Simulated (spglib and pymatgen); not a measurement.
Simulated powder pattern, Co Kα, λ = 1.79026 Å (kinematic, ideal powder, no thermal factors, no anomalous dispersion; the 14 strongest lines at most, above 1 %, up to 2θ = 90°):

```csv
2θ (°),I/Imax (%)
15.74,47
30.36,52
36.79,11
40.24,40
48.52,7.2
49.40,100
53.01,49
55.75,20
62.32,14
66.44,6.7
74.69,7.5
78.27,15
80.54,14
89.92,12
```

Q: To which candidate does the pattern belong?
A. Ca(MnGe)2, I4/mmm (No. 139), a = b = 4.2037 Å, c = 10.9567 Å, α = β = γ = 90.00°
B. Mg2MnGa3, Cmcm (No. 63), a = 5.4999 Å, b = 8.6735 Å, c = 8.5034 Å, α = β = γ = 90.00°
C. MgMnGe, P4/nmm, origin choice 1 (No. 129), a = b = 4.0116 Å, c = 6.5354 Å, α = β = γ = 90.00°
D. MnGeO3, R-3, hexagonal axes (No. 148), a = b = 5.0185 Å, c = 14.3392 Å, α = β = 90.00°, γ = 120.00°

A: C, MgMnGe, P4/nmm, origin choice 1 (No. 129), a = b = 4.0116 Å, c = 6.5354 Å, α = β = γ = 90.00°

Other candidates: Mg2MnGa3, DFT-relaxed, Materials Project mp-1210648; MnGeO3, DFT-relaxed, Materials Project mp-20798; Ca(MnGe)2, DFT-relaxed, Materials Project mp-19824.

The structure is the DFT-relaxed one (GGA, GGA+U or r2SCAN) of Materials Project entry mp-20354. (spglib and pymatgen; tolerance 0.01 Å.)
